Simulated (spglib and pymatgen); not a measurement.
```
Ga2FeO4
1.0
   -2.88814     2.99761     4.21394
    2.88814    -2.99761     4.21394
    2.88814     2.99761    -4.21394
Ga Fe O
4 2 8
Direct
  0.88463   0.13463   0.75000
  0.11537   0.86537   0.25000
  0.50000   0.50000   0.00000
  0.00000   0.50000   0.50000
  0.50000   0.00000   0.00000
  0.50000   0.50000   0.50000
  0.24816   0.73323   0.98506
  0.75184   0.26678   0.01494
  0.24816   0.26311   0.51494
  0.75184   0.73689   0.48506
  0.73288   0.73527   0.99761
  0.26712   0.26473   0.00239
  0.23766   0.73527   0.50239
  0.76234   0.26473   0.49761
```

Task: Give the reciprocal lattice vectors (with 2π) and the volume of the Brillouin zone.

Result: rows in 1/Å:
```
0.0000  1.0480  0.7455
1.0878  0.0000  0.7455
1.0878  1.0480  0.0000
```

Zone volume 1.700 Å⁻³.

Task: How many irreducible k-points remain of a Γ-centred 6×6×6 mesh, with time reversal?

Result: 46 of 216.

Structure: Materials Project mp-690544, relaxed with DFT. By spglib and pymatgen, symprec 0.01 Å.
